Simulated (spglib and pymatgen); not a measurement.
Space group F-43m (No. 216); a = 7.933 Å, b = 7.933 Å, c = 7.933 Å, α = 90.00°, β = 90.00°, γ = 90.00°

| atom | site | symmetry | x | y | z |
|---|---|---|---|---|---|
| Pr | 4a | -43m | 0.0000 | 0.0000 | 0.0000 |
| Ho | 4d | -43m | 0.7500 | 0.7500 | 0.7500 |
| Al | 16e | .3m | 0.3752 | 0.3752 | 0.3752 |

All Ho atoms are moved by 0.15 Å along [111], the rest is kept.

Problem. Give the symmetry of the changed crystal and its independent sites.

Solution. Trigonal, point group 3m (order 6, from 24), Pearson symbol hR6. (No energy is implied.) Sites in one of the equivalent settings:

Space group R3m, hexagonal axes (No. 160); a = b = 5.6097 Å, c = 13.7409 Å, α = β = 90.00°, γ = 120.00°

```csv
atom,site,symmetry,x,y,z
Pr,3a,3m,0.0000,0.0000,0.0000
Ho,3a,3m,0.0000,0.0000,0.2391
Al,9b,.m,0.0005,0.5002,0.1251
Al,3a,3m,0.0000,0.0000,0.6248
```

Coordinates from mp-1219911 of the Materials Project (computed, not measured). Analysis: spglib and pymatgen, 0.01 Å.
